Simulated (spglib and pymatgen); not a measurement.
```cif
data_F16K4Sm4
_chemical_formula_sum 'K4 Sm4 F16'
_space_group_name_H-M_alt 'Pnma'
_space_group_IT_number 62
_space_group_name_Hall '-P 2ac 2n'
_cell_length_a 6.15229
_cell_length_b 3.67549
_cell_length_c 15.43220
_cell_angle_alpha 90.000
_cell_angle_beta 90.000
_cell_angle_gamma 90.000
loop_
_atom_site_label
_atom_site_type_symbol
_atom_site_symmetry_multiplicity
_atom_site_Wyckoff_symbol
_atom_site_fract_x
_atom_site_fract_y
_atom_site_fract_z
_atom_site_occupancy
K1 K 4 c 0.22258 0.75000 0.29727 1
Sm1 Sm 4 c 0.24865 0.25000 0.05998 1
F1 F 4 c 0.40940 0.25000 0.19216 1
F2 F 4 c 0.10384 0.75000 0.13320 1
F3 F 4 c 0.36385 0.25000 0.46329 1
F4 F 4 c 0.00462 0.75000 0.44185 1
```

Task: Treat the ions as point charges K +1, Sm +3, F -1: what are the Madelung potentials and the lattice sum per formula unit?

Result: Ewald energy -67.16 eV per KSmF4 (-6480 kJ/mol). Potentials: K (4c) -11.72 V, Sm (4c) -26.39 V, F (4c at 0.409, 0.250, 0.192) 8.83 V, F (4c at 0.104, 0.750, 0.133) 10.76 V, F (4c at 0.364, 0.250, 0.463) 11.78 V, F (4c at 0.005, 0.750, 0.442) 12.05 V (zero of potential: the cell average). This is the point-charge term alone, without repulsion, polarisation or covalency.

Coordinates from mp-17697 of the Materials Project (computed, not measured). By spglib and pymatgen, symprec 0.01 Å.
